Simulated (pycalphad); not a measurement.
# Effect of Cu content in Cr-Cu

CALPHAD calculation (pycalphad, COST 507 light-alloy database (1999)), 1 atm. These are 1990s assessments: newer ones move some temperatures and phases. Amounts are mole fractions of atoms. Diffusion is slow at the low end, where real alloys seldom reach equilibrium.

Problem. One of these alloys has its liquidus at 1720 °C, its solidus at 1075 °C, and holds BCC_A2 0.83, FCC_A1 0.17 at 377 °C. Which?
A. Cr-1.43Cu (at.%)
B. Cr-4.28Cu (at.%)
C. Cr-17.1Cu (at.%)
D. Cr-8.55Cu (at.%)

Solution. C, Cr-17.1Cu (at.%). The others: Cr-1.43Cu (at.%), liquidus 1881, solidus 1071; Cr-4.28Cu (at.%), liquidus 1838, solidus 1075; Cr-8.55Cu (at.%), liquidus 1788, solidus 1075

FCC_A1 is fcc; BCC_A2 is bcc.
